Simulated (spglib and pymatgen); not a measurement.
```cif
data_B16Fe4Sc4
_chemical_formula_sum 'Sc4 Fe4 B16'
_space_group_name_H-M_alt 'Pbam'
_space_group_IT_number 55
_space_group_name_Hall '-P 2 2ab'
_cell_length_a 5.76754
_cell_length_b 11.13356
_cell_length_c 3.22708
_cell_angle_alpha 90.000
_cell_angle_beta 90.000
_cell_angle_gamma 90.000
loop_
_space_group_symop_operation_xyz
  'x, y, z'
  '-x, -y, -z'
  '-x, -y, z'
  'x, y, -z'
  'x+1/2, -y+1/2, -z'
  '-x+1/2, y+1/2, z'
  '-x+1/2, y+1/2, -z'
  'x+1/2, -y+1/2, z'
loop_
_atom_site_label
_atom_site_type_symbol
_atom_site_symmetry_multiplicity
_atom_site_Wyckoff_symbol
_atom_site_fract_x
_atom_site_fract_y
_atom_site_fract_z
_atom_site_occupancy
Sc1 Sc 4 g 0.12843 0.14990 0.00000 1
Fe1 Fe 4 g 0.13455 0.41057 0.00000 1
B1 B 4 h 0.28816 0.31466 0.50000 1
B2 B 4 h 0.36489 0.46896 0.50000 1
B3 B 4 h 0.38608 0.04813 0.50000 1
B4 B 4 h 0.47702 0.19378 0.50000 1
```

**Question.** Which lines does a powder of this crystal give with Cu Kα radiation (λ = 1.54184 Å)?

**Answer.** Simulated powder pattern, Cu Kα, λ = 1.54184 Å (kinematic, ideal powder, no thermal factors, no anomalous dispersion; the 30 strongest lines at most, above 1 %, up to 2θ = 90°):

```csv
2θ (°),d (Å),I/Imax (%),hkl
15.92,5.567,12,(020)
17.32,5.121,30,(110)
22.19,4.005,9.9,(120)
27.64,3.227,71,(001)
28.60,3.121,9.6,(130)
32.06,2.792,68,(210)+(021)
32.16,2.783,40,(040)
35.82,2.507,31,(140)
39.58,2.277,45,(230)
40.20,2.243,19,(131)
42.83,2.111,100,(211)
42.91,2.108,58,(041)
43.57,2.077,9.4,(150)
45.84,1.980,50,(141)
48.96,1.861,72,(231)
52.38,1.747,15,(151)
57.08,1.614,30,(002)
58.33,1.582,7.6,(340)
60.37,1.533,12,(170)
63.98,1.455,8.3,(350)
64.64,1.442,12,(400)
66.99,1.397,14,(212)
67.04,1.396,8.3,(042)
67.65,1.385,9.4,(171)
69.25,1.357,7.9,(142)
69.48,1.353,8.8,(180)
71.69,1.316,29,(401)+(232)
76.32,1.248,16,(181)
80.75,1.190,17,(441)+(252)
84.58,1.146,9.2,(371)
```

The structure is the DFT-relaxed one (GGA, GGA+U or r2SCAN) of Materials Project entry mp-1191106. Worked out with spglib and pymatgen to 0.01 Å.
